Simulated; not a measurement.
Related cells compared by their density of states at the Fermi level.

Cell A: TiAl3 (Cu3Au type, Pm-3m), 4 atoms in the cell; this is a cell whose start was taken from, or built on, an entry of a structure database, and that this text hasn't matched to a measured one; spin state with PBE: run without spin, k-point mesh 12×12×12 on the run's own vectors.
```xyz
4
Lattice="3.9809 0.0000 0.0000 0.0000 3.9809 0.0000 0.0000 0.0000 3.9809" Properties=species:S:1:pos:R:3 pbc="T T T"
Ti     0.0000     0.0000     0.0000
Al     1.9904     1.9904     0.0000
Al     0.0000     1.9904     1.9904
Al     1.9904     0.0000     1.9904
```

Cell B: TiAl3 (I4/mmm), 4 atoms in the cell; spin state with PBE: run without spin, k-point mesh 14×14×14 on the run's own vectors.
```xyz
4
Lattice="3.8485 0.0000 0.0000 0.0000 3.8485 0.0000 -1.9242 -1.9242 4.3060" Properties=species:S:1:pos:R:3 pbc="T T T"
Ti     0.0000     0.0000     0.0000
Al     1.9242     1.9242     0.0000
Al     1.9242     0.0000     2.1530
Al     0.0000     1.9242     2.1530
```

All numbers come from an electronic-structure code, plane waves with PAW, its PAW set soft_1, cutoff 500 eV. The structures are at rest with PBE; other levels are single points on them. Neutral cells; Fermi-Dirac smearing of at most 0.10 eV in the solids, energies taken to zero width. The lattices are those relaxed with PBE, so at other levels the solids can be strained. A dispersion term ran beside these levels; it doesn't touch the electrons. Both spins, broadened by a Gaussian of 0.2 eV on the run's mesh.

**Question.** Predict the density of states at the Fermi level (states/eV per atom) of each cell with r2SCAN.

**Answer.** 
```csv
cell,r2SCAN
A,0.53
B,0.42
```

With r2SCAN the value of A exceeds that of B by 0.11 states/eV per atom.
